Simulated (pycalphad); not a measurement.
CALPHAD calculation (pycalphad, COST 507 light-alloy database (1999)), 1 atm. The data set is of 1999 and partly superseded. Kinetics are ignored, which matters at the lower temperatures.

Molar enthalpy of Mg-3.41Zn-1.93Cu (at.%) in equilibrium (SER reference):

| T (K) | H (kJ/mol) | phases |
|---|---|---|
| 1050 | 29.38 | liquid |
| 1010 | 28.00 | liquid |
| 970 | 26.62 | liquid |
| 930 | 25.23 | liquid |
| 910 | 24.54 | liquid |
| 890 | 23.85 | liquid |
| 850 | 19.09 | liquid + hcp |
| 810 | 16.10 | hcp + liquid |
| 770 | 14.08 | hcp + liquid |
| 730 | 12.44 | hcp + liquid |
| 710 | 10.10 | hcp + LAVES_C15 |
| 690 | 9.50 | hcp + LAVES_C15 |
| 650 | 8.32 | hcp + LAVES_C15 |
| 610 | 7.15 | hcp + LAVES_C15 |
| 570 | 6.01 | hcp + LAVES_C15 |
| 530 | 4.88 | hcp + LAVES_C15 |
| 490 | 3.77 | hcp + LAVES_C15 |
| 450 | 2.68 | hcp + LAVES_C15 |
| 410 | 1.61 | hcp + LAVES_C15 |
| 370 | 0.56 | hcp + LAVES_C15 |

Cooling from 890 K to 710 K, across the freezing range, releases 13.8 kJ/mol, or 520 J/g. The slope is 34 J/(mol K) in the liquid and 30 J/(mol K) just below the solidus, where it includes any heat of precipitation. Liquidus 880 K, solidus 721 K. Changes were sought between steps of 20 K, so a narrower field can be missed.

Database names, with the compositions (at.%) that they take in these runs: LAVES_C15: Zn 37-42 Mg 33 Cu 24-29.
